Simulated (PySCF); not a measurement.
Gas-phase reaction: 2 SbH3 + 5 Cl2 = 2 SbCl5 + 3 H2

Method: PySCF energies plus ideal-gas RRHO corrections (1 bar). † marks an energy on the PBE0/def2-TZVP geometry and frequencies; other levels use their own. All species are closed-shell singlets. Sb: scalar-relativistic def2 core potential, no spin-orbit coupling. The harmonic model lacks anharmonicity and excited electronic states, which grow with temperature; levels with a mode under 35 cm⁻¹ are left out. Soft modes under 120 cm⁻¹ make the harmonic entropy rough for SbCl5.

ΔH° and ΔS° at 298 K: PBE/def2-SVP -1029 kJ, -368 J/K; PBE/def2-TZVP† -990 kJ, -378 J/K; PBE0/def2-QZVP† -1022 kJ, -378 J/K; PBE0/def2-SVP† -1051 kJ, -378 J/K; r2SCAN/def2-TZVP† -1107 kJ, -378 J/K.

Q: With the heat capacities included, give log10 K (1 bar) at 600, 1200, 1400, 1600, 2500 K from PBE/def2-SVP, PBE/def2-TZVP†, PBE0/def2-QZVP†, PBE0/def2-SVP†, r2SCAN/def2-TZVP†.

A: 
```csv
T (K),PBE/def2-SVP,PBE/def2-TZVP†,PBE0/def2-QZVP†,PBE0/def2-SVP†,r2SCAN/def2-TZVP†
600,71.0,67.2,70.0,72.5,77.4
1200,27.5,25.4,26.8,28.0,30.5
1400,21.4,19.5,20.7,21.8,23.9
1600,16.8,15.1,16.2,17.1,19.0
2500,5.4,4.2,4.9,5.5,6.6
```
